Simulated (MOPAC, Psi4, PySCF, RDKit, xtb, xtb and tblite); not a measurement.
Two geometries of SMILES C=C[SiH2]c1ccco1, relaxed at GFN2-xTB with one dihedral held; other torsions can differ between them too.

Structure A

```
16

C      2.3651     1.0320     0.1530
C      2.3864    -0.0823    -0.5620
Si     0.9083    -1.1873    -0.9360
C     -0.6684    -0.4614    -0.2297
C     -1.7526    -1.0351     0.3796
C     -2.6538     0.0084     0.6838
C     -2.0573     1.1488     0.2388
O     -0.8666     0.8773    -0.3098
H      1.4551     1.4089     0.5902
H      3.2498     1.6255     0.3313
H      3.3348    -0.4040    -0.9783
H      0.7782    -1.3229    -2.3953
H      1.0925    -2.5116    -0.3286
H     -1.8817    -2.0786     0.5831
H     -3.6071    -0.0744     1.1647
H     -2.3697     2.1748     0.2577
```

Structure B

```
16

C      2.3103     1.0251     0.1405
C      2.3734    -0.0977    -0.5590
Si     0.9119    -1.2190    -0.9566
C     -0.6598    -0.4950    -0.2390
C     -1.5706    -0.9575     0.6728
C     -2.5561     0.0443     0.8135
C     -2.1788     1.0498    -0.0234
O     -1.0427     0.7359    -0.6589
H      1.3801     1.3883     0.5471
H      3.1770     1.6382     0.3391
H      3.3388    -0.4073    -0.9435
H      0.7788    -1.3375    -2.4152
H      1.1048    -2.5422    -0.3512
H     -1.5335    -1.9012     1.1780
H     -3.4207     0.0223     1.4453
H     -2.6206     2.0022    -0.2435
```

**Question.** Which is lower in energy at the level PBE0-D3(BJ)/def2-SVP // GFN2-xTB (Psi4), and by how much?

**Answer.** B is lower, by 1.45 kJ/mol (dihedral C2–Si3–C4–O8: 40° in A, 60° in B).

E(B) − E(A) in kJ/mol at the other levels, on the same two geometries: GFN2-xTB (xtb and tblite) -0.64; MMFF94 // GFN2-xTB (RDKit) -1.37; PBE0/def2-SVP // GFN2-xTB (Psi4) -1.37; PBE/def2-SVP // GFN2-xTB (Psi4) -1.26; PBE-D3(BJ)/def2-SVP // GFN2-xTB (Psi4) -1.31; UFF // GFN2-xTB (RDKit) 0.14; PM7, restricted, heats of formation // GFN2-xTB (MOPAC) -0.88; AM1, restricted, heats of formation // GFN2-xTB (MOPAC) -0.50; GFN1-xTB // GFN2-xTB (xtb) 0.43; restricted B3LYP/6-31G*, spherical d, density fitting // GFN2-xTB (PySCF) -1.95; restricted Hartree-Fock/6-31G*, spherical d, density fitting // GFN2-xTB (PySCF) -2.60; restricted Hartree-Fock/STO-3G // GFN2-xTB (PySCF) -1.27; restricted B3LYP/6-311+G**, spherical d, density fitting // GFN2-xTB (PySCF) -2.29.
